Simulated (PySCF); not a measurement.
Gas-phase reaction: CH₂Cl₂ + CH₄ → Cl₂ + C₂H₆

Method: PySCF energies (xtb for GFN2) plus ideal-gas RRHO corrections (1 bar). The comparison is the NASA 1993 polynomial table, which mixes measured and estimated data. † marks an energy on the PBE0/def2-TZVP geometry and frequencies; other levels use their own. MP2 and CCSD(T) freeze the core. 6-31G* has spherical d functions here. All species are closed-shell singlets. B3LYP is the form with VWN-RPA correlation. MP2 isn't extrapolated to the basis-set limit; its ΔH°(298 K) is 97.4 kJ in def2-SVP and 98.3 kJ in def2-TZVPP. CCSD(T) isn't extrapolated to the basis-set limit; its ΔH°(298 K) is 86.4 kJ in def2-SVP and 88.4 kJ in def2-TZVPP. The harmonic model lacks anharmonicity and excited electronic states, which grow with temperature; levels with a mode under 35 cm⁻¹ are left out. Internal rotation in C₂H₆ is treated as a harmonic vibration of one conformer, which makes the entropy rough.

```
level              ΔH°(298 K), kJ  minus table  ΔG°(600 K), kJ
-----------------  --------------  -----------  --------------
table                        86.1            -            88.8
B3LYP/def2-TZVP†             79.0         -7.1            82.5
BLYP/def2-TZVP†              75.7        -10.4            79.2
CCSD(T)/def2-SVP†            86.4          0.3            89.9
GFN2-xTB                     21.1        -65.0            25.5
HF/6-31G*                   104.9         18.8           108.1
M06-2X/def2-TZVP†            85.3         -0.8            88.9
MP2/def2-SVP†                97.4         11.3           100.9
PBE/def2-TZVP†               79.9         -6.2            83.4
PBE0/def2-QZVP†              82.5         -3.6            86.0
PBE0/def2-SVP†               88.6          2.5            92.1
```
